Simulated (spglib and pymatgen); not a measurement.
Pr6Ni3Sn14: one structure

Space group Pmm2 (No. 25); a = 4.5778 Å, b = 4.5834 Å, c = 27.5927 Å, α = 90.00°, β = 90.00°, γ = 90.00°

```json
[
 {"atom": "Pr", "site": "1a", "symmetry": "mm2", "x": "0.0000", "y": "0.0000", "z": "0.1859"},
 {"atom": "Pr", "site": "1c", "symmetry": "mm2", "x": "0.5000", "y": "0.0000", "z": "0.6847"},
 {"atom": "Pr", "site": "1c", "symmetry": "mm2", "x": "0.5000", "y": "0.0000", "z": "0.3149"},
 {"atom": "Pr", "site": "1a", "symmetry": "mm2", "x": "0.0000", "y": "0.0000", "z": "0.8151"},
 {"atom": "Pr", "site": "1d", "symmetry": "mm2", "x": "0.5000", "y": "0.5000", "z": "0.0007"},
 {"atom": "Pr", "site": "1b", "symmetry": "mm2", "x": "0.0000", "y": "0.5000", "z": "0.5007"},
 {"atom": "Ni", "site": "1d", "symmetry": "mm2", "x": "0.5000", "y": "0.5000", "z": "0.8714"},
 {"atom": "Ni", "site": "1d", "symmetry": "mm2", "x": "0.5000", "y": "0.5000", "z": "0.1294"},
 {"atom": "Ni", "site": "1b", "symmetry": "mm2", "x": "0.0000", "y": "0.5000", "z": "0.6278"},
 {"atom": "Sn", "site": "1a", "symmetry": "mm2", "x": "0.0000", "y": "0.0000", "z": "0.4056"},
 {"atom": "Sn", "site": "1c", "symmetry": "mm2", "x": "0.5000", "y": "0.0000", "z": "0.9096"},
 {"atom": "Sn", "site": "1c", "symmetry": "mm2", "x": "0.5000", "y": "0.0000", "z": "0.0915"},
 {"atom": "Sn", "site": "1a", "symmetry": "mm2", "x": "0.0000", "y": "0.0000", "z": "0.5900"},
 {"atom": "Sn", "site": "1b", "symmetry": "mm2", "x": "0.0000", "y": "0.5000", "z": "0.0915"},
 {"atom": "Sn", "site": "1d", "symmetry": "mm2", "x": "0.5000", "y": "0.5000", "z": "0.5901"},
 {"atom": "Sn", "site": "1d", "symmetry": "mm2", "x": "0.5000", "y": "0.5000", "z": "0.4056"},
 {"atom": "Sn", "site": "1b", "symmetry": "mm2", "x": "0.0000", "y": "0.5000", "z": "0.9097"},
 {"atom": "Sn", "site": "1b", "symmetry": "mm2", "x": "0.0000", "y": "0.5000", "z": "0.2873"},
 {"atom": "Sn", "site": "1d", "symmetry": "mm2", "x": "0.5000", "y": "0.5000", "z": "0.7814"},
 {"atom": "Sn", "site": "1d", "symmetry": "mm2", "x": "0.5000", "y": "0.5000", "z": "0.2200"},
 {"atom": "Sn", "site": "1b", "symmetry": "mm2", "x": "0.0000", "y": "0.5000", "z": "0.7181"},
 {"atom": "Sn", "site": "1a", "symmetry": "mm2", "x": "0.0000", "y": "0.0000", "z": "0.0003"},
 {"atom": "Sn", "site": "1c", "symmetry": "mm2", "x": "0.5000", "y": "0.0000", "z": "0.4969"}
]
```

Problem. List the strongest reflections for Cu Kα radiation (λ = 1.54184 Å).

Solution. Simulated powder pattern, Cu Kα, λ = 1.54184 Å (kinematic, ideal powder, no thermal factors, no anomalous dispersion; the 30 strongest lines at most, above 1 %, up to 2θ = 90°):

| 2θ (°) | d (Å) | I/Imax (%) | hkl |
|---|---|---|---|
| 3.20 | 27.593 | 2.5 | (001) |
| 27.47 | 3.246 | 4.1 | (016) |
| 29.23 | 3.055 | 2.1 | (113) |
| 32.04 | 2.793 | 100 | (115) |
| 32.45 | 2.759 | 17 | (0 0 10) |
| 32.49 | 2.756 | 5.7 | (018) |
| 35.23 | 2.547 | 6.3 | (109) |
| 35.88 | 2.503 | 6.4 | (117) |
| 39.31 | 2.292 | 21 | (020) |
| 39.36 | 2.289 | 21 | (200) |
| 41.03 | 2.200 | 5.5 | (1 0 11) |
| 50.40 | 1.811 | 2.9 | (0 1 14) |
| 51.86 | 1.763 | 8.7 | (0 2 10) |
| 51.90 | 1.762 | 8.7 | (2 0 10)+(128) |
| 51.93 | 1.761 | 3.0 | (218) |
| 53.81 | 1.704 | 3.7 | (129) |
| 56.85 | 1.619 | 14 | (220) |
| 57.63 | 1.600 | 7.4 | (1 1 15) |
| 58.13 | 1.587 | 3.8 | (1 2 11) |
| 64.18 | 1.451 | 7.2 | (1 1 17) |
| 65.76 | 1.420 | 2.6 | (2 1 14) |
| 66.73 | 1.402 | 12 | (135) |
| 66.80 | 1.400 | 12 | (315) |
| 67.00 | 1.397 | 7.9 | (2 2 10) |
| 84.57 | 1.146 | 2.2 | (040) |
| 84.69 | 1.144 | 2.3 | (400)+(1 2 20) |
| 85.25 | 1.138 | 2.4 | (1 3 15) |
| 85.32 | 1.138 | 2.4 | (3 1 15) |
| 88.97 | 1.100 | 2.5 | (0 2 22) |
| 89.00 | 1.100 | 2.5 | (2 0 22) |

Structure: Materials Project mp-1219950, relaxed with DFT. (spglib and pymatgen; tolerance 0.01 Å.)
